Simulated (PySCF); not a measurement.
Gas-phase reaction: BF(OH)₂ + 3 B ⇌ 2 B₂O + 2 H + F

Energies from PySCF, thermal terms from the rigid-rotor harmonic-oscillator model, ideal gas at 1 bar. † marks an energy on the PBE0/def2-TZVP geometry and frequencies; other levels use their own. Open shells (unrestricted): B (multiplicity 2), H (multiplicity 2), F (multiplicity 2); the rest are closed-shell singlets. Spin-orbit splitting is ignored; it lowers the true energy and changes the entropy of B, F. BF(OH)₂: computed as isolated molecules; such fragments, hydroxides, amides, oligomers or adducts are transient or little studied in the gas. Strong static correlation: B₂O.

HF/def2-TZVP† gives ΔH°(298 K) = 115 kJ.

### Question
What do BLYP/def2-TZVP†, r2SCAN/def2-TZVP†, PBE0/def2-TZVP give?

### Answer
BLYP/def2-TZVP†: 187 kJ; r2SCAN/def2-TZVP†: 220 kJ; PBE0/def2-TZVP: 197 kJ. For scale, ΔH°(298 K) is 115 kJ at this level, 153 kJ at ωB97M-V/def2-TZVP†, and runs from -343 to 248 kJ over the 20 levels computed.
